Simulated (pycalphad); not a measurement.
CALPHAD calculation (pycalphad, COST 507 light-alloy database (1999)), 1 atm. The data set is of 1999 and partly superseded. Phase fractions are per mole of atoms. Kinetics are ignored, which matters at the lower temperatures.

Problem. Give the equilibrium state of Al-20.93Cr (at.%) at 327 °C.

Solution. AL4CR, fraction 0.914, with 20.0 Cr at.%; AL9CR4_L, fraction 0.086, with 30.8 Cr at.%.

Problem. Give the equilibrium state of Al-20.93Cr (at.%) at 1077 °C.

Solution. 
```
T = 1350.00 K, P = 101325 Pa, N = 1 mol of atoms
G = -77591 J/mol, H = 33737 J/mol, S = 82.46 J/(mol K)  (SER reference)
chemical potentials (J/mol): Al -73727, Cr -92186
phase             fraction      x(Al)      x(Cr)
LIQUID              0.6925     0.8344     0.1656
AL9CR4_H            0.3075     0.6923     0.3077
```

Database names, with the compositions (at.%) that they take in these runs: AL9CR4_H: Al 69 Cr 31; AL4CR: Al 80 Cr 20; AL9CR4_L: Al 69 Cr 31.
